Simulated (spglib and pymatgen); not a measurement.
## Dy3Ni13B2 structure problem

A powder of Dy3Ni13B2 is hexagonal.

Simulated powder pattern, Cu Kα, λ = 1.54184 Å (kinematic, ideal powder, no thermal factors, no anomalous dispersion; the 18 strongest lines at most, above 1 %, up to 2θ = 90°):

```
2θ (°)  I/Imax (%)
------  ----------
20.81          8.0
24.49          5.2
32.35           77
36.46           33
40.16          7.9
41.39          9.7
42.35           59
44.41          100
50.19           15
63.04           23
63.61           15
65.62          5.8
67.71           15
71.17           23
77.47           19
84.29          5.3
86.46          9.7
86.96          6.4
```

**Question.** Assign Miller indices and find the cell.

**Answer.** Centring P, a = b = 4.9283 Å, c = 10.9064 Å, α = β = 90.00°, γ = 120.00°. Lines: 20.81° (1 0 -1 0), 24.49° (0003), 32.35° (1 0 -1 3), 36.46° (1 1 -2 0), 40.16° (1 1 -2 2), 41.39° (0005), 42.35° (2 0 -2 0), 44.41° (1 1 -2 3), 50.19° (0006), 63.04° (2 1 -3 3), 63.61° (1 1 -2 6), 65.62° (3 0 -3 0), 67.71° (2 0 -2 6), 71.17° (3 0 -3 3), 77.47° (2 2 -4 0), 84.29° (2 0 -2 8), 86.46° (3 1 -4 3), 86.96° (3 0 -3 6). The structure behind the pattern has space group P6/mmm (No. 191); the lines alone need not fix it.

Coordinates from mp-542729 of the Materials Project (computed, not measured). By spglib and pymatgen, symprec 0.01 Å.
